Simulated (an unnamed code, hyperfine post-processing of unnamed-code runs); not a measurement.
# A contact shift by hand: 31P in LiNiP3O9

A spin-polarised calculation (DFT, r2SCAN, plane-wave PAW, default files (PAW set soft_2), collinear spin, scalar-relativistic; the unnamed code) with all Ni moments parallel (S = 1 each) puts a spin density ρ↑ − ρ↓ of 0.1871 e/Å³, counted along the moments, at one P nucleus (2 Ni through links of 133° (2)). Take g = 2, spin-only moments and Θ = 0 K (a pure Curie law); γ/2π of 31P is 17.2515 MHz/T.

**Task.** Find the contact field, the hyperfine constant and the contact shift at 320 K and 250 K, supposing that the crystal is a paramagnet with these local moments at both.

1. A spin density ρ_s carries a moment density μB ρ_s, and the contact field is B_c = (2μ₀/3) μB ρ_s. For 1 e/Å³ that is 7.769 T, so B_c = 1.454 T.

2. With H = A S·I summed over the ions, A = γB_c/(2πS) = 17.2515 × 1.454 / 1 = 25.1 MHz.

3. In a field B0 the paramagnet reaches only a fraction of saturation, M/M_sat = g μB (S + 1) B0 / [3 k_B (T − Θ)]. At 320 K this is 2.7988e-03 per tesla, or 1.97 % at 7.05 T.

4. The shift is that fraction of B_c over B0, so B0 drops out: δ = 1.454 × 2.7988e-03 × 10⁶ = 4070 ppm at 320 K.

5. At 250 K it scales by (320 − Θ)/(250 − Θ) = 1.280, to 5210 ppm.

6. The sign says that the spin at the nucleus is parallel to the Ni moments, as where half-filled orbitals delocalise onto the site. Over this level and the 2 others of the session's ladder with the same moment and an open gap (any hybrids aside), the field runs from 1.24 to 1.45 T. Orbital and pseudocontact parts are not included.

Wall times in the study that this comes from, which may hold more runs than are used here (unnamed code, LiNiP3O9, 28 atoms), all on 4 threads of Arm Neoverse V1, shared host:

| run | level | k-mesh | cutoff | runs | wall time |
| --- | --- | --- | --- | --- | --- |
| relaxation of atoms and fields at the nuclei | r2SCAN, spin-polarised | 4×4×2 | 500 eV | 1 | 2.7 min |
| SCF and fields at the nuclei | r2SCAN, spin-polarised | 4×4×3 | 500 eV | 2 | 78 to 98 s each |
| SCF and fields at the nuclei | PBEsol+U, spin-polarised | 4×4×3 | 420 eV | 2 | 44 s each |
| SCF and fields at the nuclei (altered settings) | r2SCAN+U, spin-polarised | 3×3×2 | 500 eV | 1 | 66 s |

[Hosts, paths, dates, database ids (printed as entryN), source tags and the programs' standing remarks are cut or masked in the printed files.]
